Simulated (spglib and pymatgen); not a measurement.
Simulated powder pattern, Cu Kα, λ = 1.54184 Å (kinematic, ideal powder, no thermal factors, no anomalous dispersion; the 14 strongest lines at most, above 1 %, up to 2θ = 90°):

```tsv
2θ (°)	I/Imax (%)
23.27	16
26.70	11
32.95	80
35.71	100
35.88	33
40.89	52
43.06	39
47.01	25
55.39	10
60.53	14
64.04	28
66.09	36
75.96	12
79.88	10.0
```

### Question
Which structure gives this pattern?
A) TbInPt4, F-43m (No. 216), a = b = c = 7.5961 Å, α = β = γ = 90.00°
B) TbInPt, P-62m (No. 189), a = b = 7.6454 Å, c = 3.8656 Å, α = β = 90.00°, γ = 120.00°
C) Tb(SiPt)2, I4/mmm (No. 139), a = b = 4.1633 Å, c = 9.8697 Å, α = β = γ = 90.00°
D) Tb2InNi2, Cmmm (No. 65), a = 3.8605 Å, b = 14.1971 Å, c = 3.7048 Å, α = β = γ = 90.00°

### Answer
B, TbInPt, P-62m (No. 189), a = b = 7.6454 Å, c = 3.8656 Å, α = β = 90.00°, γ = 120.00°

Other candidates: TbInPt4, DFT-relaxed, Materials Project mp-1024984; Tb2InNi2, DFT-relaxed, Materials Project mp-1068164; Tb(SiPt)2, DFT-relaxed, Materials Project mp-569737.

Coordinates from mp-567413 of the Materials Project (computed, not measured). (spglib and pymatgen; tolerance 0.01 Å.)
